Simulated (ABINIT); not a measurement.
**A self-consistent single point of Al2SiO5 (P1, 16 atoms in the cell) with ABINIT**

Method: PBEsol, norm-conserving pseudopotentials (PseudoDojo nc-sr-04 PBEsol standard) (plane waves; ABINIT).

Input:

```
# Al2SiO5, PseudoDojo nc-sr-04 PBEsol standard
pp_dirpath "./"
pseudos "Al.upf, Si.upf, O.upf"
acell 9.3986849348 9.3986849348 17.3308861588
rprim
         0.3585472896   -0.9335115645    0.0000000000
         0.3585472896    0.9335115645    0.0000000000
         0.0000000000    0.0000000000    1.0000000000
natom 16
ntypat 3
znucl 13 14 8
typat 1 1 1 1 2 2 3 3 3 3 3 3 3 3 3 3
xcart
         3.4949323662   -6.5047672322   16.2957469903
         3.4284245525    6.5307551717    1.3142877519
         3.4513834973    6.3396709936    7.4771855317
         3.4124614641   -6.2707441695    9.6711890650
         3.3794164894   -5.5790368168    4.2488053889
         3.1536855459    5.5750798416   12.8556007496
         3.4327110310   -3.3266054171    1.6474393765
         3.2919211066    3.3337385011   15.7017308672
         3.4517811424    3.1975518712   10.1499721260
         3.1053110188   -3.2984328061    7.0257332782
         3.1368294411   -7.7478716304    1.8623943575
         3.5079434459    7.7758512183   15.2860495627
         3.6093429248    7.8499370257   10.6182180082
         3.4497693282   -7.8172546912    6.7786121724
         3.2429804408    4.0403174127    4.3911959496
         3.3690810888   -4.0981717251   13.3229280948
ecut 42
ixc -116133
occopt 1
nband 43
kptopt 1
ngkpt 4 4 2
nshiftk 1
shiftk 0 0 0
nstep 60
tolvrs 1.0e-12
diemac 6
prtwf 0
prtden 0
enunit 1
```

Output, abridged:

```
 Symmetries : space group P1 (#  1); Bravais aP (primitive triclinic)

 -outvars: echo values of preprocessed input variables --------
            acell      9.3986849348E+00  9.3986849348E+00  1.7330886159E+01 Bohr
           diemac      6.00000000E+00
             ecut      4.20000000E+01 Hartree
           enunit           1
              ixc     -116133
         kptrlatt        4    0    0      0    4    0      0    0    2
          kptrlen      2.69589841E+01
            natom          16
            nband          43
            ngfft          60      60     108
             nkpt          20
            nstep          60
             nsym           1
           ntypat           3
            rprim      3.5854728960E-01 -9.3351156450E-01  0.0000000000E+00
                       3.5854728960E-01  9.3351156450E-01  0.0000000000E+00
                       0.0000000000E+00  0.0000000000E+00  1.0000000000E+00
          spgroup           1
           tolvrs      1.00000000E-12
            typat      1  1  1  1  2  2  3  3  3  3  3  3  3  3  3  3
             xred      8.8924899999E-01  1.4786199995E-01  9.4027200000E-01
                       1.3651299995E-01  8.8086199998E-01  7.5835000003E-02
                       1.5080899995E-01  8.7337899998E-01  4.3143700000E-01
                       8.6367599999E-01  1.4896199996E-01  5.5803200000E-01
                       8.1935399999E-01  1.8347799997E-01  2.4515800000E-01
                       1.5021099997E-01  7.8563600000E-01  7.4177400000E-01
                       6.9889999998E-01  3.1974699997E-01  9.5058000001E-02
                       2.9845099997E-01  6.7841699999E-01  9.0599700000E-01
                       3.2993099997E-01  6.9437499999E-01  5.8565800000E-01
                       6.4871699998E-01  2.7277499996E-01  4.0538800000E-01
                       9.0695800000E-01  2.3886999963E-02  1.0746100000E-01
                       7.7355999949E-02  9.6361599999E-01  8.8201200000E-01
                       8.8178999958E-02  9.8288300000E-01  6.1267600000E-01
                       9.5734400000E-01  6.6364999958E-02  3.9112900000E-01
                       2.5092299996E-01  7.1142199998E-01  2.5337400000E-01
                       7.3342899998E-01  2.6633599996E-01  7.6873900000E-01
            znucl       13.00000   14.00000    8.00000

== DATASET  1 ==================================================================

 Real(R)+Recip(G) space primitive vectors, cartesian coordinates (Bohr,Bohr^-1):
 R(1)=  3.3698730 -8.7737811  0.0000000  G(1)=  0.1483735 -0.0569880  0.0000000
 R(2)=  3.3698730  8.7737811  0.0000000  G(2)=  0.1483735  0.0569880  0.0000000
 R(3)=  0.0000000  0.0000000 17.3308862  G(3)=  0.0000000  0.0000000  0.0577005
 Unit cell volume ucvol=  1.0248283E+03 bohr^3
 Angles (23,13,12)=  9.00000000E+01  9.00000000E+01  1.37977986E+02 degrees

 getcut: wavevector=  0.0000  0.0000  0.0000  ngfft=  60  60 108
         ecut(hartree)=     42.000   => boxcut(ratio)=   2.13606

12 -116133 2 -1 1876                          pspcod,pspxc,lmax,lloc,mmax
     nproj     2     2     2

12 -116133 2 -1 1510                          pspcod,pspxc,lmax,lloc,mmax
     nproj     2     2     2

12 -116133 2 -1 936                           pspcod,pspxc,lmax,lloc,mmax
     nproj     2     2     1

   6.46086169E+03                                ecore*ucvol(ha*bohr**3)

_setup2: Arith. and geom. avg. npw (full set) are   13321.406   13321.393

--- !BeginCycle
solver: {iscf: 7, nstep: 60, nline: 4, wfoptalg: 0, }
tolerances: {tolvrs: 1.00E-12, }
...

     iter   Etot(hartree)      deltaE(h)  residm     vres2
 ETOT  1  -182.38934205723    -1.824E+02 2.384E-01 4.076E+03
 ETOT  2  -182.81630482163    -4.270E-01 1.491E-02 2.895E+03
 ETOT  3  -183.41537901044    -5.991E-01 7.366E-03 1.405E+02
 ETOT  4  -183.42655807098    -1.118E-02 4.272E-03 1.178E+01
 ETOT  5  -183.42723523245    -6.772E-04 1.765E-03 2.574E+00
 ETOT  6  -183.42758444947    -3.492E-04 1.569E-03 2.341E-01
   [... 8 lines left out ...]
 ETOT 15  -183.42759249329    -1.251E-12 6.938E-04 5.501E-10
 ETOT 16  -183.42759249329     1.364E-12 6.316E-04 2.159E-10
 ETOT 17  -183.42759249329    -1.592E-12 5.292E-04 1.600E-11
 ETOT 18  -183.42759249329     2.530E-12 5.714E-04 9.830E-12
 ETOT 19  -183.42759249329    -1.734E-12 4.113E-04 3.727E-13

 At SCF step   19       vres2   =  3.73E-13 < tolvrs=  1.00E-12 =>converged.

 Cartesian components of stress tensor (hartree/bohr^3)
  sigma(1 1)=  3.35188979E-05  sigma(3 2)=  1.14424815E-05
  sigma(2 2)=  4.38866315E-05  sigma(3 1)=  2.81129826E-07
  sigma(3 3)=  3.95932130E-05  sigma(2 1)=  2.90588259E-05

 ----iterations are completed or convergence reached----

 reduced coordinates (array xred) for   16 atoms
       0.889248999986      0.147861999949      0.940272000000
       0.136512999953      0.880861999984      0.075835000003
       0.150808999952      0.873378999982      0.431437000000
       0.863675999993      0.148961999957      0.558032000002
       0.819353999992      0.183477999967      0.245157999999
       0.150210999966      0.785635999999      0.741774000002
       0.698899999981      0.319746999966      0.095058000001
       0.298450999974      0.678416999988      0.905996999999
       0.329930999973      0.694374999986      0.585658000001
       0.648716999984      0.272774999964      0.405388000003
       0.906957999999      0.023886999963      0.107460999999
       0.077355999949      0.963615999989      0.882012000000
       0.088178999958      0.982882999996      0.612675999998
       0.957343999997      0.066364999958      0.391129000000
       0.250922999957      0.711421999979      0.253374000000
       0.733428999977      0.266335999958      0.768738999998
 cartesian forces (eV/Angstrom) at end:
    1     -1.11786533616316     2.02048820723886    -4.53124779085470
    2     -0.13855129295982    -1.95042817598251    -2.40779411373679
    3     -2.96393162565568     0.93809240800485     0.76292569424329
    4      0.12734431622410    -0.70343427286078     2.01901586616030
    5     -0.62489012786672    -0.07655961480650     1.24178646540067
    6      1.74983085227437     0.24657697670786     3.13955617114189
    7     -1.01009343266026     0.67313488320196     0.71222856427128
    8      1.67996651679546    -0.83642736334061     1.02222465797048
    9     -1.26957013426017     1.45823056242543     0.31974134356015
   10      4.69007635563362    -0.76949687689103    -0.22064960065534
   11      0.25437446264652    -0.77247254415520     4.57388278090485
   12     -0.49618026193160     0.21965147017568     0.23795997756991
   13     -1.02958743051207    -0.91706658147369     0.59673700692258
   14     -0.35612019127146     0.13870223386245    -4.18097105029987
   15      0.85612422188360     0.45887017712234    -0.24825488519802
   16     -0.35092689217674    -0.12786148922911    -3.03714108740070
 frms,max,avg= 1.7704077E+00 4.6900764E+00   9.252E-09 -9.096E-06 -1.134E-04 e/A
 length scales=  9.398684934800  9.398684934800 17.330886158800 bohr
              =  4.973569858214  4.973569858214  9.171109959905 angstroms
 Fermi (or HOMO) energy (eV) =   4.95071   Average Vxc (eV)= -11.04319
 Eigenvalues (   eV  ) for nkpt=  20  k points:
 kpt#   1, nband= 43, wtk=  0.03125, kpt=  0.0000  0.0000  0.0000 (reduced coord)
 -15.87117  -14.69089  -14.42731  -13.53008  -12.88495  -12.75843  -12.49252  -12.28843
 -11.55035  -10.91675   -3.52604   -2.59630   -2.37170   -2.09587   -1.46306   -1.21024
  -1.07907   -0.42366   -0.15857    0.14800    0.32945    0.65843    0.83276    0.85383
   0.97002    1.42467    1.62846    1.94186    2.28663    2.53835    2.80732    3.01927
   3.12318    3.20437    3.38551    3.72836    3.77647    3.96775    4.34089    4.95071
   9.23279   10.83967   11.65172
 prteigrs : prtvol=0 or 1, do not print more k-points.

--- !EnergyTerms
comment             : Components of total free energy in Hartree
kinetic             :  1.20116014119977E+02
hartree             :  5.16310035984363E+01
xc                  : -4.96890840409013E+01
Ewald energy        : -1.36612026510687E+02
psp_core            :  6.30433597730369E+00
local_psp           : -1.50811353650079E+02
non_local_psp       : -2.43664819873432E+01
total_energy        : -1.83427592493293E+02
total_energy_eV     : -4.99131862985066E+03
band_energy         : -7.23108802145814E+00
...

-Cartesian components of stress tensor (GPa)         [Pressure= -1.1474E+00 GPa]
- sigma(1 1)=  9.86159858E-01  sigma(3 2)=  3.36649371E-01
- sigma(2 2)=  1.29118906E+00  sigma(3 1)=  8.27112365E-03
- sigma(3 3)=  1.16487235E+00  sigma(2 1)=  8.54940031E-01

 Calculation completed.
```

The run converged in 19 iterations.

The starting cell comes from a database of computed structures (which also holds hypothetical and non-ambient phases and stackings), without a prior relaxation at this level. Its atoms were displaced at random from the sites of space group no. 63. Forces in this geometry exceed 1 eV/Å.

Cost on one core of a shared machine: roughly 30 min.
